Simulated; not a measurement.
# SiSO (1T monolayer (Janus)): converging the G0W0 gap, part 2 of 2

Aim: see how the G0W0 gap of SiSO (1T monolayer (Janus)) on PBEsol moves with empty bands and screening cutoff, and what each rung costs.

G0W0 on PBEsol, plane waves, PAW; PAW set soft_1. Known limits of the many-body steps: not at the basis limit; coarse mesh for a sheet.

So far. Step 5 (759 empty bands, screening to 135 eV): Against the run with 6×6×1 mesh, 413 empty bands, screening to 90 eV, PAW set soft_1 files, the gap moves by +0.16 eV.

**6. Changing the k mesh: 3×3×1 mesh, 192 empty bands, screening to 54 eV, PAW set soft_1 files**

A second mesh at equal bands and cutoff isolates the sampling error. Bands and cutoff differ from the step before, so it is read against an earlier run that matches them.

Input file input.yaml:

```yaml
crystal:
  lattice:
    - [2.9816107688, 0.0, 0.0]
    - [-1.4908053844, 2.58215067, 0.0]
    - [0.0, 0.0, 27.7]
  atoms:
    - { symbol: Si, position: [0.0, 0.0, 0.509127614] }
    - { symbol: O, position: [0.3333333333, 0.6666666667, 0.540403649] }
    - { symbol: S, position: [0.6666666667, 0.3333333333, 0.459596351] }
  periodic: [true, true, false]
kpoints:
  mp_grid: { grid: [3, 3, 1] }
hamiltonian:
  xc: pbesol
  pseudopotentials: { kind: paw, paw: { folder: soft_1 }, xc_functional: pbe }
scf:
  occupations: { method: fixed }
gw:
  n_empty_bands: 192
  ecut_chi: 54.0
  qp_bands: [v2, c2]
  qp_kpoints: band_edges
  screening: { model: contour_deformation }
```

The run is started by

```bash
$ dft run input.yaml --threads 4 --pin off --max-ram 17510MiB --backend cpu --events-out ev --progress --plain --runs-dir out
```

Numbers of over 12 decimals in the logs are rounded to 6 here.

Output:

```text
[...]
Crystal: 3 atoms, lattice volume = 213.261 Å³
Basis set: ecut = 420 eV, 4077 PW (Γ)
Bands: 12, of which v1, the nominal top of the filled ones, is band 8 counted from 1 (7 counted from 0)
Symmetry: 6 space group operations
[...]
k-points: 3 of 9 (time reversal used)
[...]
0    10     -0.5638    -1.2079    -1.4982    -2.7302  0.8889    -0.5397    -0.5397  root
     1     7     -7.8812   -21.6950     3.7401   -17.4279  0.7445    -8.4152    -8.4080  root
     1     8     -6.6379   -19.9029     2.8553   -16.6180  0.7508    -7.0728    -7.0675  root
     1     9     -3.1143    -9.4761    -4.0823   -14.6243  0.7716    -1.9646    -2.0483  root ?
     1    10     -0.5017    -8.3796    -4.4920   -13.9228  0.7700     0.6246     0.5496  root ?
[key lines of the parts left out:]
SCF converged after 9 iterations
Free energy (F): -2067.919133 eV
Fermi energy:    -5.284343 eV
```

Elapsed: 9.9 s, on 4 threads of Arm Neoverse V1, shared host; peak memory 0.97 GiB; 33 s of CPU time.

Numbers from this step:

- bands summed: 200
- plane waves in the screening matrix: 183
- G0W0 gap on the mesh: 2.364 eV
- k of the valence top: 0, 0, 0
- k of the conduction bottom: 0, 0, 0
- starting gap on the mesh: 1.148 eV
- least direct G0W0 gap on the computed points: 2.364 eV

Against the run with 6×6×1 mesh, 192 empty bands, screening to 54 eV, PAW set soft_1 files, the gap moves by −0.46 eV, while the start moved by −0.03 eV.

**7. Changing the k mesh: 9×9×1 mesh, 192 empty bands, screening to 54 eV, PAW set soft_1 files**

input.yaml: that of step 6 with these lines changed.

```diff
@@ -11,3 +11,3 @@
 kpoints:
-  mp_grid: { grid: [3, 3, 1] }
+  mp_grid: { grid: [9, 9, 1] }
 hamiltonian:
```

Output:

```text
[...]
Crystal: 3 atoms, lattice volume = 213.261 Å³
Basis set: ecut = 420 eV, 4077 PW (Γ)
Bands: 12, of which v1, the nominal top of the filled ones, is band 8 counted from 1 (7 counted from 0)
Symmetry: 6 space group operations
[...]
k-points: 12 of 81 (time reversal used)
[...]
2     7     -8.0047   -22.4406     3.7605   -17.8110  0.7595    -8.8910    -8.8738  root
[...]
11     7     -8.4982   -23.2605     4.2078   -18.1910  0.7472    -9.3773    -9.3599  root
    11     8     -7.7119   -19.8762     2.6738   -16.4086  0.7694    -8.5184    -8.5057  root
    11     9     -2.0045   -10.5687    -3.7119   -15.8249  0.7828    -0.4120    -0.4601  root
    11    10      0.0858    -8.2257    -3.9549   -13.5734  0.7839     1.5044     1.4787  root
[key lines of the parts left out:]
SCF converged after 9 iterations
Free energy (F): -2068.417518 eV
Fermi energy:    -5.385986 eV
```

The job ended after 77 s (4 threads; peak memory 1.2 GiB; 4.8 min of CPU time).

Numbers from this step:

```yaml
bands_summed: 200
plane_waves_in_the_screening_matrix: 183
g0w0_gap_on_the_mesh: 2.910 eV
k_of_the_valence_top: 0, 0, 0
k_of_the_conduction_bottom: 0, 0, 0
starting_gap_on_the_mesh: 1.186 eV
least_direct_g0w0_gap_on_the_computed_points: 2.910 eV
```

Against the run with 3×3×1 mesh, 192 empty bands, screening to 54 eV, PAW set soft_1 files, the gap moves by +0.55 eV, while the start moved by +0.04 eV.

**8. The runs together**

Times are wall times on 4 threads of Arm Neoverse V1, shared host, good to a factor of about two.

| mesh | files | frequency | bands summed | cutoff (eV) | start (eV) | G0W0 (eV) | time | host memory (GiB) |
| --- | --- | --- | --- | --- | --- | --- | --- | --- |
| 6×6×1 | PAW set soft_1 | contour deformation | 75 | 27 | 1.179 | 2.708 | 8 s | 0.57 |
| 6×6×1 | PAW set soft_1 | contour deformation | 200 | 54 | 1.179 | 2.828 | 28 s | 1.3 |
| 6×6×1 | PAW set soft_1 | contour deformation | 421 | 90 | 1.179 | 3.067 | 2.1 min | 3.0 |
| 6×6×1 | PAW set soft_1 | contour deformation | 767 | 135 | 1.179 | 3.227 | 8 min | 6.8 |
| 3×3×1 | PAW set soft_1 | contour deformation | 200 | 54 | 1.148 | 2.364 | 9.9 s | 0.97 |
| 9×9×1 | PAW set soft_1 | contour deformation | 200 | 54 | 1.186 | 2.910 | 77 s | 1.2 |

The parts of the quasiparticle energy at the two band edges (eV; QP = start + Σx + Σc − Vxc):

| run | edge | start | Σx | Σc | Vxc | Z | QP |
| --- | --- | --- | --- | --- | --- | --- | --- |
| 75 bands | valence top | -5.38 | -19.01 | 2.14 | -16.68 | 0.80 | -5.57 |
| 75 bands | conduction bottom | -4.20 | -9.48 | -3.30 | -14.12 | 0.81 | -2.86 |
| 200 bands | valence top | -5.38 | -19.01 | 1.81 | -16.68 | 0.78 | -5.90 |
| 200 bands | conduction bottom | -4.20 | -9.48 | -3.51 | -14.12 | 0.80 | -3.07 |
| 421 bands | valence top | -5.38 | -19.01 | 1.49 | -16.68 | 0.78 | -6.22 |
| 421 bands | conduction bottom | -4.20 | -9.48 | -3.59 | -14.12 | 0.80 | -3.16 |
| 767 bands | valence top | -5.38 | -19.01 | 1.27 | -16.68 | 0.78 | -6.44 |
| 767 bands | conduction bottom | -4.20 | -9.48 | -3.65 | -14.12 | 0.80 | -3.21 |

**9. Results**

```
75 bands, 27 eV                     : 2.708 eV
200 bands, 54 eV                    : 2.828 eV
421 bands, 90 eV                    : 3.067 eV
767 bands, 135 eV                   : 3.227 eV
estimated limit in bands and cutoff : 3.42 eV
mesh and start                      : 6×6×1, PBEsol
```

**Reading.** A line in one over the bands through the two highest rungs gives 3.42 eV, +0.19 eV from the top rung; the pair below gives 3.28 eV, so the estimate is still climbing. The rungs stand 0.71 eV (75 bands), 0.59 eV (200 bands), 0.35 eV (421 bands) and 0.19 eV (767 bands) from it. From 75 to 767 bands the gap moves by +0.52 eV while the time grows 59-fold. Σc changes by −0.87 eV at the valence top and −0.35 eV at the conduction bottom, so the valence edge carries most of the change. On the 3×3×1 mesh in place of 6×6×1 the gap differs by −0.46 eV, of which −0.03 eV is already in the start. On the 9×9×1 mesh in place of 6×6×1 the gap differs by +0.08 eV, of which +0.01 eV is already in the start. The mesh in the plane is coarse for a sheet; gap and any exciton binding can still move on denser ones.

[Paths, hosts, dates, memory and timing lines, banners, echoed tables and standing remarks are left out of the program output.]

[Logs are printed without paths, hosts, clocks, repeated set-up lines and the standing remarks that a program may print on its own settings, such as how far it seeks lower states.]

[Runs of the session that timed out or met a known fault of the program may be left out.]

[Cells called generated may have been cut or substituted from an entry of the Crystallography Open Database or the Materials Project.]

[Hosts, paths, dates, database ids (printed as entryN), source tags and the programs' standing remarks are cut or masked in the printed files.]
